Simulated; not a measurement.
C$_{2}$H$_{2}$ (SMILES [C]=C), singlet, geometry from GFN2-xTB; BHLYP/STO-3G run with an electronic-structure code.

The input:
Input for the program:
```yaml
crystal:
  periodic: [false, false, false]
  atoms:
    - {symbol: C, position_ang: [-0.42358987, 0.04211197, 0.18653528]}
    - {symbol: C, position_ang: [0.74588654, -0.07415368, -0.32846431]}
    - {symbol: H, position_ang: [-0.65829888, 0.73527653, 0.98225098]}
    - {symbol: H, position_ang: [-1.27548111, -0.54302623, -0.13067682]}
basis:
  gaussian:
    orbitals: STO-3G
hamiltonian:
  xc: {name: BHLYP}
```

Q: What does the program print? Leave out banner, timings and long lists.

A: 
```
Functional definition: BHLYP
161 factors; integrals over basis functions are off by at most 4.0e-5 eV
mean field evaluation 1: about -2074.1911 eV, gradient 5.2e0 eV
mean field evaluation 2: about -2074.3021 eV, gradient 2.2e0 eV
mean field evaluation 4: about -2074.3175 eV, gradient 1.4e-1 eV
mean field evaluation 8: about -2074.2949 eV, gradient 9.2e-4 eV
mean field -2074.29491672 eV, -76.2289321819 hartree, gradient 3.0e-5 eV, S^2 0.000000; 0 other end points of the search recorded, 0 dependent functions left out
reference -2074.29499465 eV, -76.2289350457 hartree; 7, 7 occupied and 5, 5 virtual orbitals, 161 factors
Total energy: -2074.29499465 eV, -76.2289350457 hartree
```
